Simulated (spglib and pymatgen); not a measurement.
**Ag3PO4 structure problem**

This cell was written in a non-standard basis with a shifted origin.

```
Ag3PO4
1.0
    4.24423    -2.45041     6.98696
    4.24423     2.45041     3.49348
    0.00000     4.90082     6.98696
Ag O P
6 8 2
Direct
  0.50970   0.61863   0.34432
  0.51335   0.11133   0.84432
  0.70463   0.11863   0.14939
  0.00970   0.50119   0.65304
  0.20463   0.61133   0.15304
  0.01335   0.00119   0.64939
  0.66576   0.68015   0.49460
  0.16576   0.12755   0.02090
  0.35491   0.24925   0.52090
  0.66331   0.65630   0.80300
  0.16331   0.15630   0.30300
  0.85491   0.18015   0.30545
  0.38121   0.62755   0.80545
  0.88121   0.74925   0.99460
  0.51346   0.80615   0.65315
  0.01346   0.30615   0.15315
```

Question: What is the symmetry of this crystal? Give space group, standard cell and sites.

Answer: Trigonal, point group 3m, Pearson symbol hR16; the primitive cell holds 16 atoms. Sites, in one of the equivalent choices of origin:

Space group R3c, hexagonal axes (No. 161); a = b = 8.4885 Å, c = 10.4804 Å, α = β = 90.00°, γ = 120.00°

```tsv
atom	site	symmetry	x	y	z
Ag	18b	1	0.4375	0.0662	0.0637
P	6a	3.	0.0000	0.0000	0.0013
O	6a	3.	0.0000	0.0000	0.1511
O	18b	1	0.1985	0.0861	0.4551
```

Coordinates from mp-1229128 of the Materials Project (computed, not measured). (spglib and pymatgen; tolerance 0.01 Å.)
